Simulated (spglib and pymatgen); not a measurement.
```
CELL_PARAMETERS angstrom
      4.44186     0.00000     0.00000
     -2.22093     3.84676     0.00000
      0.00000     0.00000     7.28929
ATOMIC_POSITIONS crystal
  Be 0.00000 0.00000 0.00000
  Be 0.00000 0.00000 0.50000
  Be 0.83029 0.66058 0.25000
  Be 0.16971 0.33942 0.75000
  Be 0.16971 0.83029 0.75000
  Be 0.83029 0.16971 0.25000
  Be 0.33942 0.16971 0.25000
  Be 0.66058 0.83029 0.75000
  Mo 0.33333 0.66667 0.06302
  Mo 0.66667 0.33333 0.93698
  Mo 0.66667 0.33333 0.56302
  Mo 0.33333 0.66667 0.43698
```

Question: Give it as an XYZ file.

Answer: 
```xyz
12
Lattice="4.4419 0.0000 0.0000 -2.2209 3.8468 0.0000 0.0000 0.0000 7.2893" Properties=species:S:1:pos:R:3 pbc="T T T"
Be     0.0000     0.0000     0.0000
Be     0.0000     0.0000     3.6446
Be     2.2209     2.5411     1.8223
Be     0.0000     1.3057     5.4670
Be    -1.0902     3.1939     5.4670
Be     3.3111     0.6528     1.8223
Be     1.1307     0.6528     1.8223
Be     1.0902     3.1939     5.4670
Mo     0.0000     2.5645     0.4594
Mo     2.2209     1.2823     6.8299
Mo     2.2209     1.2823     4.1040
Mo     0.0000     2.5645     3.1853
```

Structure: Materials Project mp-1677, relaxed with DFT. Worked out with spglib and pymatgen to 0.01 Å.
